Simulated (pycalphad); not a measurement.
# Freezing of Sn-Zn alloys with rising Zn

Source of the numbers: pycalphad with the COST 507 light-alloy database (1999); pressure 1 atm. These are 1990s assessments: newer ones move some temperatures and phases. Amounts are mole fractions of atoms.

Scheil-Gulliver runs (no diffusion in the solid, steps of 2 K) beside full equilibrium.

```json
[
 {"alloy": "Sn-35.8Zn (at.%)", "liquidus (K)": "[?]", "Scheil, half solid (K)": "at the invariant end", "Scheil, 80 % solid (K)": "at the invariant end", "Scheil, invariant end (K)": "472", "liquid left at that end": "[?]", "equilibrium solidus (K)": "472"},
 {"alloy": "Sn-53.7Zn (at.%)", "liquidus (K)": "616", "Scheil, half solid (K)": "at the invariant end", "Scheil, 80 % solid (K)": "at the invariant end", "Scheil, invariant end (K)": "472", "liquid left at that end": "0.53", "equilibrium solidus (K)": "472"},
 {"alloy": "Sn-71.6Zn (at.%)", "liquidus (K)": "639", "Scheil, half solid (K)": "592", "Scheil, 80 % solid (K)": "at the invariant end", "Scheil, invariant end (K)": "472", "liquid left at that end": "0.33", "equilibrium solidus (K)": "472"}
]
```

### Question
Complete the blanks.

### Answer

- Sn-35.8Zn (at.%), liquidus (K): 569
- Sn-35.8Zn (at.%), liquid left at that end: 0.74
